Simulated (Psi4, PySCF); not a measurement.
H5Ge2 (SMILES [GeH2][GeH3]), doublet, geometry from GFN2-xTB, atoms displaced at random by about 0.03 Å a coordinate. Base run: PySCF with B3LYP/STO-3G, gradient.

Here is a job for PySCF.
```python
from pyscf import gto, scf, dft

mol = gto.M(
    atom='''
Ge    1.247491    0.064768    0.207231
Ge   -1.186554   -0.055730   -0.138208
H     1.754912    0.619135   -1.131325
H     1.725773   -1.393945   -0.092871
H    -1.870399   -0.733853    0.994102
H    -1.750955    1.357694   -0.252039
H    -1.600949   -0.908072   -1.370665
''',
    basis='sto-3g',
    charge=0,
    spin=1,
    verbose=4,
)

mf = dft.UKS(mol)
mf.xc = 'b3lyp'
mf.kernel()
g = mf.nuc_grad_method()
grad = g.kernel()
```

Programs used: Psi4, PySCF; a row that names a program was run with it.

The coordinate followed is x of atom 6.

Each row names what was changed in the base input (with any setting that the change needs).

```json
[
 {"change": "base", "dE/dx (Eh/bohr)": "-0.013224", "net force (Eh/bohr)": "0.000007"},
 {"change": "grids.level = 1; grid_response = off", "dE/dx (Eh/bohr)": "-0.013241", "net force (Eh/bohr)": "0.000105"},
 {"change": "finite difference step (bohr) = 1e-5; conv_tol = 1e-11", "dE/dx (Eh/bohr)": "-0.013223", "net force (Eh/bohr)": "-"},
 {"change": "code = psi4", "dE/dx (Eh/bohr)": "-0.013215", "net force (Eh/bohr)": "0.000010"},
 {"change": "conv_tol = 1e-4", "dE/dx (Eh/bohr)": "-0.013236", "net force (Eh/bohr)": "0.000007"},
 {"change": "finite difference step (bohr) = 0.05; conv_tol = 1e-11", "dE/dx (Eh/bohr)": "-0.013230", "net force (Eh/bohr)": "-"},
 {"change": "grids.level = 5; grid_response = off", "dE/dx (Eh/bohr)": "-0.013224", "net force (Eh/bohr)": "0.000001"},
 {"change": "finite difference step (bohr) = 0.2; conv_tol = 1e-11", "dE/dx (Eh/bohr)": "-0.013316", "net force (Eh/bohr)": "-"},
 {"change": "grid_response = on", "dE/dx (Eh/bohr)": "-0.013224", "net force (Eh/bohr)": "0.000000"},
 {"change": "conv_tol = 1e-11", "dE/dx (Eh/bohr)": "-0.013224", "net force (Eh/bohr)": "0.000007"},
 {"change": "finite difference step (bohr) = 1e-3; conv_tol = 1e-11", "dE/dx (Eh/bohr)": "-0.013224", "net force (Eh/bohr)": "-"},
 {"change": "grids.level = 0; grid_response = off", "dE/dx (Eh/bohr)": "-0.013265", "net force (Eh/bohr)": "0.001998"}
]
```

The net force is zero for an exact gradient.

Open shells are given as the SCF converged; they aren't shown to be the lowest states, and a large step between rows can be another state.
